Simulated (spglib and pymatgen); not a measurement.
```cif
data_F28Mg4Na8V4
_chemical_formula_sum 'Na8 Mg4 V4 F28'
_space_group_name_H-M_alt 'Imma'
_space_group_IT_number 74
_space_group_name_Hall '-I 2b 2'
_cell_length_a 7.32101
_cell_length_b 10.45108
_cell_length_c 7.55807
_cell_angle_alpha 90.000
_cell_angle_beta 90.000
_cell_angle_gamma 90.000
loop_
_atom_site_label
_atom_site_type_symbol
_atom_site_symmetry_multiplicity
_atom_site_Wyckoff_symbol
_atom_site_fract_x
_atom_site_fract_y
_atom_site_fract_z
_atom_site_occupancy
Na1 Na 4 a 0.00000 0.00000 0.00000 1
Na2 Na 4 d 0.25000 0.25000 0.75000 1
Mg1 Mg 4 c 0.25000 0.25000 0.25000 1
V1 V 4 b 0.00000 0.00000 0.50000 1
F1 F 8 h 0.00000 0.09335 0.73046 1
F2 F 16 j 0.30055 0.11652 0.06569 1
F3 F 4 e 0.00000 0.25000 0.15973 1
```

Problem. How many optical modes are there at Γ, of which symmetry, and which show in IR and Raman spectra?

Solution. Point group mmm, 22 atoms in the primitive cell, 66 modes. Γ = 6Ag + 4B1g + 5B2g + 6B3g + 8Au + 14B1u + 12B2u + 11B3u. Acoustic: B1u + B2u + B3u. IR active: 13B1u + 11B2u + 10B3u. Raman active: 6Ag + 4B1g + 5B2g + 6B3g. Silent: 8Au. (Labels as in phonopy's character tables, standard setting.)

The structure is the DFT-relaxed one (GGA, GGA+U or r2SCAN) of Materials Project entry mp-1210449. Worked out with spglib and pymatgen to 0.01 Å.
